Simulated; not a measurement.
Molecule: C₆H₁₁S (charge 0, doublet). It need not be the lowest isomer of its formula. 
Geometry from a B3LYP-D3(BJ)/def2-TZVP optimisation:
```
C
H 1 1.0929
H 1 1.0972 2 106.36
C 1 1.4888 2 108.97 3 119.60
H 4 1.0829 1 117.95 2 27.19
C 4 1.4895 5 117.73 1 -178.73
H 6 1.0938 4 109.10 5 28.31
H 6 1.1040 7 105.38 4 118.68
C 6 1.5292 7 108.82 8 114.95
H 9 1.0906 6 109.92 7 -50.33
H 9 1.0915 10 106.88 6 121.25
C 1 1.5472 2 107.70 3 -115.72
H 12 1.0921 1 109.19 2 -73.04
H 12 1.0959 13 107.16 1 -117.24
C 12 1.5234 13 109.65 14 -116.50
H 15 1.0914 12 110.03 13 58.14
H 15 1.0933 16 107.08 12 -120.00
S 15 1.8216 16 104.26 17 -114.07
```
Charge 0, spin multiplicity 2.

Quantity: atomisation energy (electronic, to ground-state atoms), in kJ/mol. Valence correlation only, unless marked. Open shells are spin-unrestricted. No spin-orbit coupling. No relativistic terms. The coupled-cluster limit lacks core correlation, which all-electron functionals hold. Basis-set limits of correlation are two-point, X^-3; Hartree-Fock from the larger set. [CCSD(T)-MP2]/basis is that difference in the basis named.

| level | program | atomisation energy (kJ/mol) |
|---|---|---|
| PBE-D4/def2-TZVPD | unnamed code + dftd4 | … |
| r2SCAN/def2-TZVPD | unnamed code | 7199.2 |
| r2SCAN-D4/def2-TZVPD | unnamed code + dftd4 | 7211.8 |
| BHLYP-D4/def2-TZVPD | unnamed code + dftd4 | 7003.6 |
| BHLYP/def2-TZVPD | unnamed code | 6948.6 |
| r2SCAN0/def2-TZVPD | unnamed code | 7130.0 |
| HSE06/def2-TZVPD | unnamed code | 7226.7 |
| CAM-B3LYP-D3(BJ)/def2-TZVPD | unnamed code + dftd3 | … |
| LC-wPBE-D3(BJ)/def2-TZVPD | unnamed code + dftd3 | 7225.4 |
| B2PLYP-D4/def2-TZVPD | unnamed code + dftd4 | … |
| SCS-MP2/6-31G | unnamed code | 6167.5 |
| SCS-MP2/cc-pV(D+d)Z | unnamed code | 6692.2 |
| CCSD/cc-pV(D+d)Z | unnamed code | 6592.2 |
| CCSD/cc-pV(T+d)Z | unnamed code | 6896.7 |
| RI-MP2/CBS(cc-pV(T+d)Z,cc-pV(Q+d)Z)+[CCSD(T)-MP2]/cc-pV(T+d)Z | unnamed code | … |

Problem. Some entries are withheld; supply them.

Solution. 
- PBE-D4/def2-TZVPD, atomisation energy (kJ/mol): 7348.8
- CAM-B3LYP-D3(BJ)/def2-TZVPD, atomisation energy (kJ/mol): 7193.0
- B2PLYP-D4/def2-TZVPD, atomisation energy (kJ/mol): 7100.9
- RI-MP2/CBS(cc-pV(T+d)Z,cc-pV(Q+d)Z)+[CCSD(T)-MP2]/cc-pV(T+d)Z, atomisation energy (kJ/mol): 7166.0
